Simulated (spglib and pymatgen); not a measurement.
```
CELL_PARAMETERS angstrom
      6.23566     0.00000     0.00000
      0.00000     6.25672     0.00000
     -0.04331     0.00000     6.24922
ATOMIC_POSITIONS crystal
  Mn 0.00000 0.50000 0.50000
  Mn 0.00000 0.00000 0.00000
  Cu 0.50000 0.50000 0.00000
  Cu 0.50000 0.00000 0.50000
  Se 0.11607 0.89402 0.60586
  Se 0.88393 0.10598 0.39414
  Se 0.88393 0.39402 0.89414
  Se 0.11607 0.60598 0.10586
  Se 0.39573 0.11091 0.11106
  Se 0.60427 0.88909 0.88894
  Se 0.60427 0.61091 0.38894
  Se 0.39573 0.38909 0.61106
```

Q: Give the reciprocal lattice vectors (with 2π) and the volume of the Brillouin zone.

A: rows in 1/Å:
```
1.0076  0.0000  0.0070
0.0000  1.0042  0.0000
0.0000  0.0000  1.0054
```

Zone volume 1.017 Å⁻³.

Q: How many irreducible k-points remain of a Γ-centred 8×8×8 mesh, with time reversal?

A: 170 of 512.

Structure: Materials Project mp-1221692, relaxed with DFT. By spglib and pymatgen, symprec 0.01 Å.
